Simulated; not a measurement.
# Li on Fe(100): change of the work function, part 2 of 5

Aim: the work function of Fe(100) at several coverages of Li (hollow site), and the dipole that each adsorbate carries.

Plane-wave DFT, PBE, built-in PAW (the session's first sound run).

So far, work function, upper face (eV): step 2 (the clean slab) 3.86.

## (3) The covered slab, k-mesh 5×5×1, coverage 0.25 ML

System of this step: Li/Fe(100). The cell holds 21 atoms: 20 Fe and 1 Li. Cell: a = 5.740 Å, b = 5.740 Å, c = 25.462 Å, α = 90.0°, β = 90.0°, γ = 90.0°. Vacuum lies along c.

The clean slab as it ended is repeated in the plane and the adsorbate is set on one face; the cell's size fixes the coverage, and the k-mesh shrinks with it to keep the sampling density about even. Adsorbate and upper layers relax, since the dipole depends on the height.

The input, input.yaml:

```yaml
crystal:
  lattice:
    - [5.74, 0.0, 0.0]
    - [0.0, 5.74, 0.0]
    - [0.0, 0.0, 25.4615723836]
  atoms:
    - { symbol: Fe, position: [0.0, 0.0, 0.3534738493], spin: 2.97 }
    - { symbol: Fe, position: [0.25, 0.25, 0.4098332909], spin: 2.38 }
    - { symbol: Fe, position: [0.0, 0.0, 0.465519171], spin: 2.5 }
    - { symbol: Fe, position: [0.25, 0.25, 0.522025061], spin: 2.31 }
    - { symbol: Fe, position: [0.0, 0.0, 0.5748083629], spin: 2.92 }
    - { symbol: Fe, position: [0.0, 0.5, 0.3534738493], spin: 2.97 }
    - { symbol: Fe, position: [0.25, 0.75, 0.4098332909], spin: 2.38 }
    - { symbol: Fe, position: [0.0, 0.5, 0.465519171], spin: 2.5 }
    - { symbol: Fe, position: [0.25, 0.75, 0.522025061], spin: 2.31 }
    - { symbol: Fe, position: [0.0, 0.5, 0.5748083629], spin: 2.92 }
    - { symbol: Fe, position: [0.5, 0.0, 0.3534738493], spin: 2.97 }
    - { symbol: Fe, position: [0.75, 0.25, 0.4098332909], spin: 2.38 }
    - { symbol: Fe, position: [0.5, 0.0, 0.465519171], spin: 2.5 }
    - { symbol: Fe, position: [0.75, 0.25, 0.522025061], spin: 2.31 }
    - { symbol: Fe, position: [0.5, 0.0, 0.5748083629], spin: 2.92 }
    - { symbol: Fe, position: [0.5, 0.5, 0.3534738493], spin: 2.97 }
    - { symbol: Fe, position: [0.75, 0.75, 0.4098332909], spin: 2.38 }
    - { symbol: Fe, position: [0.5, 0.5, 0.465519171], spin: 2.5 }
    - { symbol: Fe, position: [0.75, 0.75, 0.522025061], spin: 2.31 }
    - { symbol: Fe, position: [0.5, 0.5, 0.5748083629], spin: 2.92 }
    - { symbol: Li, position: [0.25, 0.25, 0.6465261507] }
magnetization:
  spin_polarized: true
kpoints:
  mp_grid: { grid: [5, 5, 1] }
hamiltonian:
  xc: pbe
scf:
  occupations: { method: fermi_dirac, width: 0.1 }
  convergence: { dr2_threshold: 1.0e-08 }
efield:
  axis: 3
  dipole_correction: true
  ramp_position: 0.97
  ramp_width: 0.06
relax:
  f_tol: 0.02
  max_steps: 60
  constraints: [{ sites: [0, 1, 5, 6, 10, 11, 15, 16] }]
output:
  bader: true
  dos: { projected: true, e_range: [-8, 4] }
  write_potential: true
  write_density: true
  volumetric_format: npy
  elf: true
```

On the command line:

```
$ dft run input.yaml --threads 4 --pin off --max-ram 12288MiB --backend cpu --events-out ev --progress --plain --runs-dir out
```

Numbers of over 12 decimals in the logs are rounded to 6 here.

The program printed:

```text
[...]
Crystal: 21 atoms, lattice volume = 838.898 Å³
Basis set: ecut = 420 eV, 16497 PW (Γ), exchange–correlation on 80×80×360 points (8 copies of the dense FFT grid, shifted against one another)
Bands: 226, of which v1, the nominal top of the filled ones, is band 162 counted from 1 (161 counted from 0)
Symmetry: 8 space group operations
k-points: 6 of 25
[...]
Starting moments: Σ|m| = 52.32 μB on 20 of 21 sites
[...]
SCF iter   1: F=—  HF=-89802.555871 eV  |F-HF|=—  |Δ(HF+E_count)|=         —  Δρ=3.87e-2 (↑1.31e-2 ↓3.87e-2)  dr2=6.01e1  dr2_m=2.99e0  M=51.630 μB ∫|m|=52.212 μB  β_m=1.00  ethr=3.10e-3  p=-0.000 e·Å  D=-1.72e-6 V/Å  ΔV_dip=0.00 eV  dr2_dipole=8.21e-4  V_vac-E_F(+/−)=7.32/7.32 eV  ⟨swp⟩=8.9  Hψ=13711  notcnv=0  defer=200
[...]
SCF iter  16: F=-89804.565507 eV  HF=-89804.565507 eV  |F-HF|=4.96e-9  |Δ(HF+E_count)|=   6.13e-9  Δρ=4.15e-7 (↑2.50e-7 ↓4.15e-7)  dr2=5.32e-9  dr2_m=1.43e-10  M=52.108 μB ∫|m|=54.464 μB  ethr=1.76e-12  p=0.187 e·Å  D=4.04e-2 V/Å  ΔV_dip=-1.03 eV  dr2_dipole=8.79e-10  V_vac-E_F(+/−)=2.80/3.83 eV  ⟨swp⟩=15.2  Hψ=20450  notcnv=0
SCF 1 converged in 16 iterations: F = -89804.565507 eV  dr2 = 5.32e-9
[...]
relax step   1: F+E_penalty+E_count = -89804.56550661 eV  Δ(F+E_penalty+E_count) = +0.000e0 eV  max|allowed force component| = 1.832e-1 eV/Å  Δτ_max = 0.0000 Å  (16 SCF iters, accepted)
[...]
SCF iter  13: F=-89804.574937 eV  HF=-89804.574937 eV  |F-HF|=6.69e-10  |Δ(HF+E_count)|=  1.16e-10  Δρ=2.87e-7 (↑1.55e-7 ↓2.87e-7)  dr2=2.21e-9  dr2_m=6.44e-11  M=52.098 μB ∫|m|=54.458 μB  ethr=1.00e-12  p=0.192 e·Å  D=4.15e-2 V/Å  ΔV_dip=-1.06 eV  dr2_dipole=1.78e-11  V_vac-E_F(+/−)=2.77/3.83 eV  ⟨swp⟩=10.5  Hψ=16297  notcnv=0
SCF 2 converged in 13 iterations: F = -89804.574937 eV  dr2 = 2.21e-9
[...]
relax step   2: F+E_penalty+E_count = -89804.57493660 eV  Δ(F+E_penalty+E_count) = -9.430e-3 eV  max|allowed force component| = 1.185e-1 eV/Å  Δτ_max = 0.0207 Å  (13 SCF iters, accepted)
SCF iter   1: F=—  HF=-89804.575228 eV  |F-HF|=—  |Δ(HF+E_count)|=         —  Δρ=2.27e-3 (↑1.15e-3 ↓2.27e-3)  dr2=1.65e-2  dr2_m=1.89e-2  M=52.091 μB ∫|m|=54.439 μB  β_m=1.00  ethr=1.70e-4  p=0.192 e·Å  D=4.15e-2 V/Å  ΔV_dip=-1.06 eV  dr2_dipole=2.57e-4  V_vac-E_F(+/−)=2.77/3.83 eV  ⟨swp⟩=4.1  Hψ=5851  notcnv=0  defer=262
[...]
SCF iter  12: F=-89804.588155 eV  HF=-89804.588155 eV  |F-HF|=4.09e-9  |Δ(HF+E_count)|=   1.22e-8  Δρ=5.18e-7 (↑5.18e-7 ↓3.76e-7)  dr2=4.73e-9  dr2_m=2.49e-10  M=52.074 μB ∫|m|=54.429 μB  ethr=2.72e-12  p=0.184 e·Å  D=3.98e-2 V/Å  ΔV_dip=-1.01 eV  dr2_dipole=1.88e-10  V_vac-E_F(+/−)=2.82/3.83 eV  ⟨swp⟩=11.4  Hψ=17070  notcnv=0
SCF 3 converged in 12 iterations: F = -89804.588155 eV  dr2 = 4.73e-9
relax step   3: F+E_penalty+E_count = -89804.58815548 eV  Δ(F+E_penalty+E_count) = -1.322e-2 eV  max|allowed force component| = 5.052e-2 eV/Å  Δτ_max = 0.0443 Å  (12 SCF iters, accepted)
[...]
relax step   4: F+E_penalty+E_count = -89804.58940654 eV  Δ(F+E_penalty+E_count) = -1.251e-3 eV  max|allowed force component| = 2.076e-2 eV/Å  Δτ_max = 0.0408 Å  (10 SCF iters, accepted)
SCF iter   1: F=—  HF=-89804.589872 eV  |F-HF|=—  |Δ(HF+E_count)|=         —  Δρ=1.91e-4 (↑1.07e-4 ↓1.91e-4)  dr2=4.37e-4  dr2_m=1.41e-4  M=52.050 μB ∫|m|=54.399 μB  β_m=1.00  ethr=8.57e-8  p=0.177 e·Å  D=3.81e-2 V/Å  ΔV_dip=-0.97 eV  dr2_dipole=1.13e-4  V_vac-E_F(+/−)=2.86/3.83 eV  ⟨swp⟩=3.7  Hψ=6507  notcnv=0  defer=68
[...]
SCF iter  10: F=-89804.589524 eV  HF=-89804.589524 eV  |F-HF|=4.03e-9  |Δ(HF+E_count)|=   1.83e-9  Δρ=4.64e-7 (↑1.38e-7 ↓4.64e-7)  dr2=4.21e-9  dr2_m=4.00e-10  M=52.053 μB ∫|m|=54.402 μB  ethr=1.77e-12  p=0.176 e·Å  D=3.80e-2 V/Å  ΔV_dip=-0.97 eV  dr2_dipole=9.19e-10  V_vac-E_F(+/−)=2.86/3.83 eV  ⟨swp⟩=9.2  Hψ=14904  notcnv=0
SCF 5 converged in 10 iterations: F = -89804.589524 eV  dr2 = 4.21e-9
[...]
relax step   5: F+E_penalty+E_count = -89804.58952394 eV  Δ(F+E_penalty+E_count) = -1.174e-4 eV  max|allowed force component| = 2.311e-3 eV/Å  Δτ_max = 0.0042 Å  (10 SCF iters, accepted)
NSCF: frozen V_eff on 6 k-points
[...]
SCF converged after 10 iterations
Magnetization: 52.0529 μB (187.5265 up, 135.4735 down)
Absolute magnetization: 54.4040 μB (∫|ρ↑−ρ↓|, with the PAW one-centre terms)
[...]
Per-site moments (μB) at R_I (Å): [(2.970410, 1.025266), (2.355149, 1.016036), (2.488831, 1.016036), (2.344065, 1.009818), (2.800287, 0.991476), (2.970410, 1.025266), (2.379159, 1.021129), (2.488831, 1.016036), (2.280148, 1.003887), (2.800287, 0.991476), (2.970410, 1.025266), (2.379159, 1.021129), (2.488831, 1.016036), (2.280148, 1.003887), (2.800287, 0.991476), (2.970410, 1.025266), (2.387220, 1.025266), (2.488831, 1.016036), (2.254325, 0.991476), (2.800287, 0.991476), (-0.015409, 1.130562)]
Free energy (F): -89804.589524 eV
[...]
Internal energy: -89803.808456 eV  (E = F + TS)
E sigma→0 (E₀):  -89804.198990 eV
Entropy (-TS):   -0.781068 eV (-37.194 meV/atom)
Fermi energy:    2.808069 eV
Dipole field:    D = 0.038025 V/Å  (p = 0.176285 e·Å, saw-weighted, corrected)
Work function:   Φ+ = 2.8609 eV   Φ− = 3.8291 eV
[...]
--- Forces (eV/Å), atoms counted from 1 ---
  atom   1  Fe    -0.01760275    -0.01760275     0.43880365
  atom   2  Fe     0.00000000     0.00000000    -0.44933241
  atom   3  Fe    -0.00043532    -0.00043532     0.00000477
  atom   4  Fe    -0.00000000     0.00000000     0.00231097
  atom   5  Fe     0.00090651     0.00090651    -0.00058730
  atom   6  Fe    -0.01760275     0.01760275     0.43880365
  atom   7  Fe    -0.00000000     0.00000000    -0.43893176
  atom   8  Fe    -0.00043532     0.00043532     0.00000477
  atom   9  Fe     0.00000000     0.00000000     0.00111378
  atom  10  Fe     0.00090651    -0.00090651    -0.00058730
  atom  11  Fe     0.01760275    -0.01760275     0.43880365
  atom  12  Fe     0.00000000     0.00000000    -0.43893176
  atom  13  Fe     0.00043532    -0.00043532     0.00000477
  atom  14  Fe     0.00000000     0.00000000     0.00111378
  atom  15  Fe    -0.00090651     0.00090651    -0.00058730
  atom  16  Fe     0.01760275     0.01760275     0.43880365
  atom  17  Fe    -0.00000000     0.00000000    -0.42892971
  atom  18  Fe     0.00043532     0.00043532     0.00000477
  atom  19  Fe     0.00000000     0.00000000    -0.00049478
  atom  20  Fe    -0.00090651    -0.00090651    -0.00058730
  atom  21  Li    -0.00000000     0.00000000    -0.00086559
  max |Σ_I F_I| component: 6.30e-5 eV/Å
--- Band table (eV; the first three rows and the last of 12) ---
  k-point 0 ↑: bands = [... 158 lower, 1.4977, 1.5237, 1.5310, 1.5741, 1.5741, 1.6957, 1.7384, 1.7686, ... 60 higher]
  k-point 1 ↑: bands = [... 158 lower, 1.5105, 1.5225, 1.5381, 1.5564, 1.6319, 1.6754, 1.6755, 1.7300, ... 60 higher]
  k-point 2 ↑: bands = [... 158 lower, 1.4452, 1.4546, 1.4837, 1.5022, 1.5404, 1.5568, 1.5717, 1.6199, ... 60 higher]
  k-point 5 ↓: bands = [... 158 lower, 4.1840, 4.1966, 4.2399, 4.2648, 4.2816, 4.2836, 4.2887, 4.3806, ... 60 higher]
--- Relaxed structure (5 steps of the walk, 5 accepted, 0 SCFs on fresh bases) ---
  F+E_penalty+E_count = -89804.58952394 eV   max|allowed force component| = 2.311e-3 eV/Å
  atoms:
    - { symbol: Fe, position: [0.0, 0.0, 0.3534738493] }
    - { symbol: Fe, position: [0.25, 0.25, 0.4098332909] }
    - { symbol: Fe, position: [0.00185064, 0.00185064, 0.465505] }
    - { symbol: Fe, position: [0.25, 0.25, 0.524441] }
    - { symbol: Fe, position: [-0.00762792, -0.00762792, 0.574419] }
    - { symbol: Fe, position: [0.0, 0.5, 0.3534738493] }
    - { symbol: Fe, position: [0.25, 0.750000, 0.4098332909] }
    - { symbol: Fe, position: [0.00185064, 0.498149, 0.465505] }
    - { symbol: Fe, position: [0.25, 0.750000, 0.521720] }
    - { symbol: Fe, position: [-0.00762792, 0.507628, 0.574419] }
    - { symbol: Fe, position: [0.5, 0.0, 0.3534738493] }
    - { symbol: Fe, position: [0.750000, 0.25, 0.4098332909] }
    - { symbol: Fe, position: [0.498149, 0.00185064, 0.465505] }
    - { symbol: Fe, position: [0.750000, 0.25, 0.521720] }
    - { symbol: Fe, position: [0.507628, -0.00762792, 0.574419] }
    - { symbol: Fe, position: [0.5, 0.5, 0.3534738493] }
    - { symbol: Fe, position: [0.750000, 0.750000, 0.4098332909] }
    - { symbol: Fe, position: [0.498149, 0.498149, 0.465505] }
    - { symbol: Fe, position: [0.750000, 0.750000, 0.520194] }
    - { symbol: Fe, position: [0.507628, 0.507628, 0.574419] }
    - { symbol: Li, position: [0.25, 0.25, 0.643994] }
--- Bader charges: 21 sites ---
  site symbol  charge [e]  shift [e]    m [muB]
     0     Fe      0.0569     0.0001     3.1067
     1     Fe     -0.0775     0.0000     2.2980
     2     Fe      0.0331     0.0001     2.4530
     3     Fe     -0.0839     0.0001     2.2949
     4     Fe     -0.1461     0.0003     2.9001
     5     Fe      0.0569     0.0001     3.1067
     6     Fe     -0.0686     0.0000     2.3215
     7     Fe      0.0331     0.0001     2.4530
     8     Fe     -0.0743     0.0001     2.2319
     9     Fe     -0.1461     0.0003     2.9001
    10     Fe      0.0569     0.0001     3.1067
    11     Fe     -0.0686     0.0000     2.3215
    12     Fe      0.0331     0.0001     2.4530
    13     Fe     -0.0743     0.0001     2.2319
    14     Fe     -0.1461     0.0003     2.9001
    15     Fe      0.0569     0.0001     3.1067
    16     Fe     -0.0645     0.0001     2.3279
    17     Fe      0.0331     0.0001     2.4530
    18     Fe     -0.0948     0.0001     2.2070
    19     Fe     -0.1461     0.0003     2.9001
    20     Li      0.8309     0.0010    -0.0207
  estimated error of the sums over rays = 8.7e-4 e
```

Elapsed: 10 min, on 4 threads of Arm Neoverse V2, shared host; peak memory 4.9 GiB; 38 min of CPU time.

The steps of the relaxation:

```tsv
step	energy less that of the first step (eV)	largest force component (eV/Å)
1	0.0000	0.1832
2	-0.0094	0.1185
3	-0.0226	0.0505
4	-0.0239	0.0208
5	-0.0240	0.0023
```

The run keeps the 8 symmetry operations that it works with, so distortions that break them were not tested.

The atoms that moved most (Å):

```tsv
atom	dx	dy	dz	length
Li21	0.000	0.000	-0.064	0.064
Fe20	0.044	0.044	-0.010	0.063
Fe15	0.044	-0.044	-0.010	0.063
Fe10	-0.044	0.044	-0.010	0.063
Fe5	-0.044	-0.044	-0.010	0.063
Fe4	0.000	0.000	0.062	0.062
Fe19	0.000	0.000	-0.047	0.047
Fe18	-0.011	-0.011	0.000	0.015
```

The relaxed structure:

```xyz
21
Lattice="5.7400 0.0000 0.0000 0.0000 5.7400 0.0000 0.0000 0.0000 25.4616" Properties=species:S:1:pos:R:3
Fe    0.0000    0.0000    9.0000
Fe    1.4350    1.4350   10.4350
Fe    0.0106    0.0106   11.8525
Fe    1.4350    1.4350   13.3531
Fe   -0.0438   -0.0438   14.6256
Fe    0.0000    2.8700    9.0000
Fe    1.4350    4.3050   10.4350
Fe    0.0106    2.8594   11.8525
Fe    1.4350    4.3050   13.2838
Fe   -0.0438    2.9138   14.6256
Fe    2.8700    0.0000    9.0000
Fe    4.3050    1.4350   10.4350
Fe    2.8594    0.0106   11.8525
Fe    4.3050    1.4350   13.2838
Fe    2.9138   -0.0438   14.6256
Fe    2.8700    2.8700    9.0000
Fe    4.3050    4.3050   10.4350
Fe    2.8594    2.8594   11.8525
Fe    4.3050    4.3050   13.2450
Fe    2.9138    2.9138   14.6256
Li    1.4350    1.4350   16.3971
```

This step gave:

```yaml
energy_at_zero_smearing: -89804.1990 eV
total_moment: 52.05 μB
work_function_upper_face: 2.861 eV
work_function_lower_face: 3.829 eV
dipole_along_the_normal: 0.1763 e·Å
step_between_the_vacuum_levels: -0.9682 eV
```

Running mean over 1.435 Å of the planar mean; the ramp of the sawtooth is left out. The electron's electrostatic potential energy less the Fermi level by z:

```tsv
z (Å)	electron's electrostatic potential energy less the Fermi level (eV)
3	3.83
4	3.83
5	3.82
6	3.79
7	3.40
8	-0.887
9	-9.01
10	-9.60
11	-9.71
12	-9.57
13	-9.63
14	-10.6
15	-6.99
16	0.807
17	2.07
18	2.73
19	2.84
20	2.86
21	2.86
22	2.86
```

The density of states has structure finer than the step of the table below, so its rows give means over 0.5 eV, whole bins alone (the curve runs from -8 to 1.98 eV). Peaks (eV: height): total -3.22: 69.7, -2.44: 65.9, -1.62: 64.1, -1.47: 55.8, -1.35: 100, -1.14: 91.4, -1.08: 74.4; up -3.22: 65.4, -2.44: 51.6, -1.35: 54.8, -1.20: 46.6, -1.14: 60.4, -1.08: 47.3, -0.93: 41.7; down -1.62: 55.0, -1.35: 45.3, 1.29: 42.7, 1.50: 36.8, 1.74: 52.5, 1.83: 41.9, 1.89: 47.8.

Density of states against energy, zero at the Fermi level; means over each step; values in states/eV a cell:

```tsv
energy (eV)	total	up	down
-7.5	1.22	0.670	0.545
-7.0	1.81	0.888	0.921
-6.5	1.29	0.857	0.432
-6.0	3.04	1.47	1.57
-5.5	3.24	1.70	1.54
-5.0	5.00	4.04	0.957
-4.5	13.9	11.7	2.26
-4.0	20.5	17.1	3.33
-3.5	28.2	23.8	4.44
-3.0	32.6	26.8	5.77
-2.5	39.1	25.4	13.7
-2.0	30.6	21.1	9.41
-1.5	46.1	26.0	20.1
-1.0	53.5	31.3	22.2
-0.5	30.1	14.8	15.4
0.0	22.3	6.28	16.0
0.5	20.5	4.34	16.2
1.0	23.9	3.22	20.7
1.5	33.7	4.37	29.3
```

Projected DOS per atom over height of the atomic layer and energy from the Fermi level. Layers: Fe4 Fe4 Fe4 Fe4 Fe4 Li from below.

Values in states/eV, 22 rows by 6 columns, each cell a mean:
```
1.27 1.87 2.05 1.95 1.38 0.46
1.74 1.58 1.31 1.42 1.33 0.24
1.32 0.67 0.77 0.67 1.32 0.31
1.76 0.45 0.65 0.42 1.40 0.26
1.36 0.80 0.84 0.92 1.46 0.25
0.96 1.67 1.46 1.81 1.10 0.26
1.66 3.06 2.86 3.00 1.84 0.18
1.82 2.95 2.51 2.99 2.28 0.13
2.12 1.46 1.35 1.10 1.85 0.13
2.16 1.23 1.38 1.26 2.36 0.11
2.51 1.19 1.39 1.24 2.03 0.09
1.72 1.33 1.85 1.49 1.69 0.04
1.34 1.16 0.81 1.08 1.11 0.05
1.04 0.96 1.04 0.96 1.00 0.05
0.47 0.70 0.93 0.73 0.50 0.04
0.15 0.25 0.25 0.26 0.16 0.01
0.12 0.20 0.16 0.20 0.13 0.02
0.11 0.20 0.16 0.19 0.12 0.02
0.06 0.11 0.11 0.11 0.06 0.01
0.03 0.10 0.13 0.10 0.04 0.00
0.03 0.09 0.12 0.10 0.03 0.00
0.01 0.04 0.05 0.04 0.01 0.00
```
Columns: height of the atomic layer (Å) from 9 to 16.4 (not evenly spaced); rows upwards: energy from the Fermi level (eV) from -7.96 to 1.95.

Projected DOS per atom, spin up over height of the atomic layer and energy from the Fermi level. Layers: Fe4 Fe4 Fe4 Fe4 Fe4 Li from below.

Ten even steps from '0' (0.00 states/eV) to '9' (2.21 states/eV), each cell a mean:
```
000001
000000
000000
000000
012200
143520
298940
486850
734260
723280
934370
746560
542340
434340
123210
000000
000000
000000
000000
000000
000000
000000
```
Columns: height of the atomic layer (Å) from 9 to 16.4 (not evenly spaced); rows upwards: energy from the Fermi level (eV) from -7.96 to 1.95.

Projected DOS per atom, spin down over height of the atomic layer and energy from the Fermi level. Layers: Fe4 Fe4 Fe4 Fe4 Fe4 Li from below.

Ten even steps from '0' (0.00 states/eV) to '9' (1.92 states/eV), each cell a mean:
```
699960
876660
623260
812160
621260
333331
555540
455650
132220
233320
122220
011110
011100
000000
000000
000000
000000
000000
000000
000000
000000
000000
```
Columns: height of the atomic layer (Å) from 9 to 16.4 (not evenly spaced); rows upwards: energy from the Fermi level (eV) from -7.96 to 1.95.

Site moment by atom:

```tsv
atom	site moment (μB)
Fe1	2.97
Fe2	2.36
Fe3	2.49
Fe4	2.34
Fe5	2.80
Fe6	2.97
Fe7	2.38
Fe8	2.49
Fe9	2.28
Fe10	2.80
Fe11	2.97
Fe12	2.38
Fe13	2.49
Fe14	2.28
Fe15	2.80
Fe16	2.97
Fe17	2.39
Fe18	2.49
Fe19	2.25
Fe20	2.80
Li21	-0.02
```

Spin density in the ca plane at fractional y = 0.250, with atoms of Fe and Li within 0.2 Å of it.

Ten even steps from '0' (0.0 e/Å³) to '9' (4.7 e/Å³), each cell a mean:
```
00000000000000000000000000000000000000000000
00000000000000000000000000000000000000000000
00000001430000024200000000000000000000000000
00000004961000159400000000000000000000000000
00000001420000024200000000000000000000000000
00000000000000000000000000000000000000000000
00000000000000000000000000000000000000000000
00000000000000000000000000000000000000000000
00000000000000000000000000000000000000000000
00000000210000002100000000000000000000000000
00000003851000038410000000000000000000000000
00000003851000038410000000000000000000000000
00000000210000002100000000000000000000000000
00000000000000000000000000000000000000000000
00000000000000000000000000000000000000000000
```
Columns run along c (16.0 Å, from fractional 0.30 to 0.92 of the cell), rows up along a (5.7 Å). Atoms in or near the plane, at fractional coordinates: Fe at (0.41, 0.25), Fe at (0.52, 0.25), Fe at (0.41, 0.75), Fe at (0.52, 0.75), Li at (0.64, 0.25).

Valence density in the ca plane at fractional y = 0.250, with atoms of Fe and Li within 0.2 Å of it. It is the smooth field of the valence electrons, not physical close to the nuclei.

Ten steps, logarithmic in the rise over the least value, from '0' (0 e/Å³) to '9' (28 e/Å³), each cell a mean:
```
00001111111111111111100000000000000000000000
00001113432111234311100000000000000000000000
00000126874111378631000000000000000000000000
00000138985111489841000000000000000000000000
00000126874111378631000000000000000000000000
00001113432111234311100000000000000000000000
00001111111111111111100000000000000000000000
00001111111111111111100000000000000000000000
00001112221111122211100000000000000000000000
00001124653111256521100022000000000000000000
00000137985111379841100266200000000000000000
00000137985111379841100266200000000000000000
00001124653111246521100022000000000000000000
00001111221111112211100000000000000000000000
00001111111111111111100000000000000000000000
```
Columns run along c (16.0 Å, from fractional 0.30 to 0.92 of the cell), rows up along a (5.7 Å). Atoms in or near the plane, at fractional coordinates: Fe at (0.41, 0.25), Fe at (0.52, 0.25), Fe at (0.41, 0.75), Fe at (0.52, 0.75), Li at (0.64, 0.25).

ELF in the ca plane at fractional y = 0.250, with atoms of Fe and Li within 0.2 Å of it. It is the smooth field of the valence electrons, not physical close to the nuclei.

Values in units of 1e-1, 8 rows by 16 columns, each cell a mean:
```
2.3 3.5 2.8 2.3 3.5 2.4 2.6 3.4 3.5 3.3 1.6 0.4 0.1 0.0 0.0 0.0
2.9 3.9 3.5 5.2 2.5 4.4 4.2 3.3 3.3 2.2 1.0 0.2 0.0 0.0 0.0 0.0
2.8 3.9 3.1 4.1 2.8 3.6 3.5 3.4 3.3 2.4 1.1 0.3 0.0 0.0 0.0 0.0
2.2 3.2 3.2 2.6 3.5 2.8 3.0 3.4 3.7 3.5 1.8 0.5 0.1 0.0 0.0 0.0
2.3 3.4 2.8 2.3 3.4 2.5 2.6 3.9 2.9 1.0 1.1 0.5 0.1 0.0 0.0 0.0
2.9 4.0 3.5 5.2 2.6 4.1 4.6 3.5 3.4 5.4 0.3 0.4 0.1 0.0 0.0 0.0
2.8 3.9 3.1 4.1 2.9 3.4 3.7 3.7 2.7 3.5 0.4 0.4 0.1 0.0 0.0 0.0
2.2 3.2 3.2 2.7 3.4 2.8 3.0 3.7 3.5 1.8 1.5 0.5 0.1 0.0 0.0 0.0
```
Columns run along c (16.0 Å, from fractional 0.30 to 0.92 of the cell), rows up along a (5.7 Å). Atoms in or near the plane, at fractional coordinates: Fe at (0.41, 0.25), Fe at (0.52, 0.25), Fe at (0.41, 0.75), Fe at (0.52, 0.75), Li at (0.64, 0.25).

The relaxation took 5 steps and lowered the energy by 0.024 eV; the largest force on the free atoms ends at 0.0023 eV/Å.

By hand: a sheet of dipoles makes a step −p/(ε₀A) in the electron's potential. With e/ε₀ = 180.95 V·Å, p = 0.1763 e·Å and A = 32.95 Å², that is −180.95 × (0.1763) / 32.95 = -0.968 eV, and the two vacuum levels of the run differ by -0.968 eV.

The covered face has 2.86 eV, -1.00 eV against the clean one; the bare back face has moved by -0.00 eV, a measure of how thin the slab is.

(Continued in part 3 of 5.)

[Logs are printed without paths, hosts, clocks, repeated set-up lines and the standing remarks that a program may print on its own settings, such as how far it seeks lower states.]

[Hosts, paths, dates, database ids (printed as entryN), source tags and the programs' standing remarks are cut or masked in the printed files.]

[Maps of the electrostatic potential energy from the program leave out the sawtooth potential of an applied field or a dipole correction, so their vacuum need not be flat; planar profiles and work functions include it.]
